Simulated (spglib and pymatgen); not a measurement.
**Ca(FeSb₃)₄ structure problem**

```
Ca(FeSb3)4
1.0
   -4.57951     4.57951     4.57951
    4.57951    -4.57951     4.57951
    4.57951     4.57951    -4.57951
Ca Fe Sb
1 4 12
Cartesian
  0.00000   0.00000   0.00000
  2.28975   2.28975   2.28975
  2.28975   2.28975  -2.28975
 -2.28975   2.28975   2.28975
  2.28975  -2.28975   2.28975
  3.06717   0.00000   1.47057
  1.51234   4.57951   3.10893
  6.09184   0.00000   1.47057
 -1.51234   4.57951   3.10893
  1.47057   3.06717   0.00000
  3.10893   1.51234   4.57951
  1.47057   6.09184   0.00000
  3.10893  -1.51234   4.57951
  0.00000   1.47057   3.06717
  4.57951   3.10893   1.51234
  0.00000   1.47057   6.09184
  4.57951   3.10893  -1.51234
```

Question: Compute the reciprocal basis b1, b2, b3 (a_i·b_j = 2π δ_ij).

Answer: rows in 1/Å:
```
0.0000  0.6860  0.6860
0.6860  0.0000  0.6860
0.6860  0.6860  0.0000
```

Zone volume 0.6457 Å⁻³.

Question: Reduce the Γ-centred 6×6×6 Monkhorst–Pack mesh by symmetry and time reversal: how many points are left?

Answer: 18 of 216.

Structure: Materials Project mp-13464, relaxed with DFT. (spglib and pymatgen; tolerance 0.01 Å.)
